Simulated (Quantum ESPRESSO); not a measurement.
Field gradients of AlAs from the PAW reconstruction of the field gradient on a scalar-relativistic PBE ground state (a modified build of Quantum ESPRESSO, JTH datasets). The input of pw.x:

```
&CONTROL
  calculation = 'scf'
  prefix = 'x'
  pseudo_dir = './pseudo'
  outdir = './out'
  tprnfor = .true.
/
&SYSTEM
  ibrav = 0
  nat = 4
  ntyp = 2
  ecutwfc = 40
  ecutrho = 160
  occupations = 'fixed'
  nbnd = 22
/
&ELECTRONS
  conv_thr = 1e-11
/
ATOMIC_SPECIES
Al 26.982 Al.GGA_PBE-JTH.UPF
As 74.922 As.GGA_PBE-JTH.UPF
CELL_PARAMETERS angstrom
    4.002389819930     0.000000000000     0.000000000000
   -2.001194909965     3.466171259908     0.000000000000
    0.000000000000     0.000000000000     6.577800000000
ATOMIC_POSITIONS crystal
Al     0.333333000000     0.666667000000     0.000680000000
Al     0.666666333333     0.333333666667     0.500680000000
As     0.333333000000     0.666667000000     0.375320000000
As     0.666666333333     0.333333666667     0.875320000000
K_POINTS automatic
7 7 4 0 0 0
```
The geometry is a computed Materials Project entry, not a measured one. It is AlAs in P6₃mc; whether this form has been observed was not checked. Stability against distortions was not tested.

Vzz is the sum of three terms, each taken along its main axis: the smooth valence density, the ions (nucleus and frozen core) with the augmentation charges of all other spheres, and the all-electron minus smooth density in the atom's own sphere. The split hangs on the datasets.  Cores are frozen. Against all-electron runs on small test molecules, this scheme's |Vzz| missed by −8 % on As.

| site | smooth valence density | ions and other spheres | own sphere | Vzz (a.u.) |
|---|---|---|---|---|
| As (atoms 3, 4) | 0.001 | 0.001 | ___ | ___ |

Task: Fill in the missing entries.

Result: 
- As (atoms 3, 4), own sphere: 0.085
- As (atoms 3, 4), Vzz (a.u.): 0.087
